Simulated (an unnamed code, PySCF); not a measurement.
Gas-phase reaction (SMILES): CCCF + 2 C (CH4) → 2 CC (C2H6) [ethane] + CF (CH3F) [fluoromethane]; bond separation energy.

Structures are relaxed separately at B3LYP-D3(BJ)/def2-TZVP in the unnamed code, one conformer each, not searched for the lowest. Valence correlation only, unless marked. No spin-orbit coupling. Non-relativistic. CBS marks a two-point X^-3 extrapolation of the correlation energy; Hartree-Fock from the larger set. [CCSD(T)-MP2]/basis is that difference in the basis named. Thermal terms are rigid-rotor harmonic-oscillator values from B3LYP-D3(BJ) frequencies (unnamed code or PySCF) at 298.15 K and 1 atm. 1 Eh = 627.5095 kcal/mol.

| species | E, RI-MP2/CBS(cc-pVTZ,cc-pVQZ)+[CCSD(T)-MP2]/cc-pVTZ (unnamed code) (Eh) | E, r2SCAN-D4/def2-TZVPD (unnamed code + dftd4) (Eh) | H - E (Eh) | G - E (Eh) |
|---|---|---|---|---|
| CCCF | -218.15758 | -218.34467 | 0.10235 | 0.06888 |
| C (CH4) | -40.46125 | -40.49957 | 0.04840 | 0.02728 |
| CC (C2H6) | -79.71807 | -79.79874 | 0.07887 | 0.05302 |
| CF (CH3F) | -139.63110 | -139.73272 | 0.04297 | 0.01769 |

Q: Work out ΔE and ΔH, ΔG, ΔS and the equilibrium constant at 298.15 K at the first level, then ΔH at the second.

A: 
1. ΔE = [2×(-79.71807) + (-139.63110)] - [(-218.15758) + 2×(-40.46125)] = 0.01284 Eh = 8.1 kcal/mol at RI-MP2/CBS(cc-pVTZ,cc-pVQZ)+[CCSD(T)-MP2]/cc-pVTZ.
2. The terms H - E add up to 0.00156 Eh, so ΔH = (0.01284 + (0.00156))×627.5095 = 9.0 kcal/mol.
3. The terms G - E add up to 0.00029 Eh, so ΔG = 8.2 kcal/mol, and ΔS = (0.00156 - (0.00029))×627509.5/298.15 = 2.7 cal/(mol K).
4. log10 K = -ΔG/(RT ln 10) = -6.0, with RT ln 10 = 1.3642 kcal/mol.
5. At r2SCAN-D4/def2-TZVPD the same steps give ΔE = 8.5 and ΔH = 9.5 kcal/mol, a shift of +0.5 from the first level.
6. Tabulated enthalpies of formation (CCCF -68.3 kcal/mol, CRC Handbook; C (CH4) -17.8 kcal/mol, ATcT 1.112; CC (C2H6) -20.0 kcal/mol, ATcT 1.112; CF (CH3F) -56.5 kcal/mol, ATcT 1.112) give ΔH = 7.4, so the errors are +1.6 and +2.1 kcal/mol; the tables hold anharmonic motion, scalar relativity, and any other conformers, which both levels lack, and core correlation, which the frozen-core level lacks. G2/97 and CRC values are older and not checked against later work.
